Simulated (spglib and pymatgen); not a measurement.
Tb5Bi3 in P6₃/mcm

```cif
data_Bi6Tb10
_chemical_formula_sum 'Tb10 Bi6'
_space_group_name_H-M_alt 'P63/mcm'
_space_group_IT_number 193
_space_group_name_Hall '-P 6c 2'
_cell_length_a 9.18274
_cell_length_b 9.18274
_cell_length_c 6.40021
_cell_angle_alpha 90.000
_cell_angle_beta 90.000
_cell_angle_gamma 120.000
loop_
_atom_site_label
_atom_site_type_symbol
_atom_site_symmetry_multiplicity
_atom_site_Wyckoff_symbol
_atom_site_fract_x
_atom_site_fract_y
_atom_site_fract_z
_atom_site_occupancy
Tb1 Tb 4 d 0.33333 0.66667 0.00000 1
Tb2 Tb 6 g 0.24557 0.24557 0.25000 1
Bi1 Bi 6 g 0.61208 0.61208 0.25000 1
```

Q: Do the factor-group analysis of the Γ-point phonons.

A: Point group 6/mmm, 16 atoms in the primitive cell, 48 modes. Γ = 2A1g + 3A2g + B1g + 2B2g + 3E1g + 5E2g + 3A2u + 3B1u + 2B2u + 5E1u + 3E2u. Acoustic: A2u + E1u. IR active: 2A2u + 4E1u. Raman active: 2A1g + 3E1g + 5E2g. Silent: 3A2g + B1g + 2B2g + 3B1u + 2B2u + 3E2u. (Labels as in phonopy's character tables, standard setting.)

Q: Can this crystal be polar, piezoelectric or chiral, and how many independent tensor components has it?

A: 
- Point group = 6/mmm
- Centre of inversion = yes
- Chiral (Sohncke) group = no
- Spontaneous polarisation = forbidden
- Dielectric tensor = 2 independent; non-zero ε11, ε22, ε33
- Piezoelectric tensor = all zero
- Elastic tensor = 5 independent; non-zero C11, C12, C13, C22, C23, C33, C44, C55, C66

(Cartesian frame: a along x, b in the xy plane; Voigt indices.)

The structure is the DFT-relaxed one (GGA, GGA+U or r2SCAN) of Materials Project entry mp-1189848. (spglib and pymatgen; tolerance 0.01 Å.)
